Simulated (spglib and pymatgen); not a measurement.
**PrCu₄Pd in P-6m2**

Space group P-6m2 (No. 187); a = b = 5.125 Å, c = 4.188 Å, α = β = 90.00°, γ = 120.00°

```json
[
 {"atom": "Pr", "site": "1e", "symmetry": "-6m2", "x": "0.6667", "y": "0.3333", "z": "0.0000"},
 {"atom": "Cu", "site": "1c", "symmetry": "-6m2", "x": "0.3333", "y": "0.6667", "z": "0.0000"},
 {"atom": "Cu", "site": "3k", "symmetry": "mm2", "x": "0.1702", "y": "0.3404", "z": "0.5000"},
 {"atom": "Pd", "site": "1a", "symmetry": "-6m2", "x": "0.0000", "y": "0.0000", "z": "0.0000"}
]
```

Problem. What layers does a cut along (101) meet, and what is the surface unit cell?

Solution. Surface mesh 5.125 Å × 6.618 Å, angle 112.8°, area 31.27 Å². The stacking repeats (up to a lateral shift) every 3.046 Å. Layers (atoms within 0.1 Å grouped), per mesh:

```json
[
 {"layer": "1", "height (Å)": "0.01", "atoms": "Pr Cu2", "gap to next (Å)": "1.01"},
 {"layer": "2", "height (Å)": "1.02", "atoms": "Pd", "gap to next (Å)": "0.49"},
 {"layer": "3", "height (Å)": "1.50", "atoms": "Cu", "gap to next (Å)": "0.53"},
 {"layer": "4", "height (Å)": "2.03", "atoms": "Cu", "gap to next (Å)": "1.02"}
]
```

Structure: Materials Project mp-1219996, relaxed with DFT. By spglib and pymatgen, symprec 0.01 Å.
